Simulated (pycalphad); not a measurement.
All values are pycalphad results on the COST 507 light-alloy database (1999) (1 atm), not direct measurements. These are 1990s assessments: newer ones move some temperatures and phases.

Molar enthalpy of Al-3.99Zn-0.64Sn (at.%) in equilibrium (SER reference):

| T (K) | H (kJ/mol) | phases |
|---|---|---|
| 1100 | 34.50 | liquid |
| 1060 | 33.24 | liquid |
| 1020 | 31.97 | liquid |
| 980 | 30.70 | liquid |
| 940 | 29.43 | liquid |
| 920 | 28.80 | liquid |
| 900 | 21.47 | fcc + liquid |
| 860 | 16.99 | fcc + liquid |
| 820 | 15.27 | fcc + liquid |
| 780 | 13.92 | fcc + liquid |
| 740 | 12.67 | fcc + liquid |
| 700 | 11.46 | fcc + liquid |
| 660 | 10.28 | fcc + liquid |
| 620 | 9.13 | fcc + liquid |
| 580 | 7.99 | fcc + liquid |
| 540 | 6.88 | fcc + liquid |
| 500 | 5.79 | fcc + liquid |
| 460 | 4.66 | fcc + bct (Sn) |
| 440 | 4.13 | fcc + bct (Sn) |
| 420 | 3.51 | fcc + hcp (Zn) + bct (Sn) |
| 380 | 2.31 | fcc + hcp (Zn) + bct (Sn) |

Cooling from 920 K to 460 K, across the freezing range, releases 24.1 kJ/mol, or 829 J/g. The slope is 32 J/(mol K) in the liquid and 26 J/(mol K) just below the solidus, where it includes any heat of precipitation. Liquidus 914 K, solidus 478 K. Changes were sought between steps of 20 K, so a narrower field can be missed.
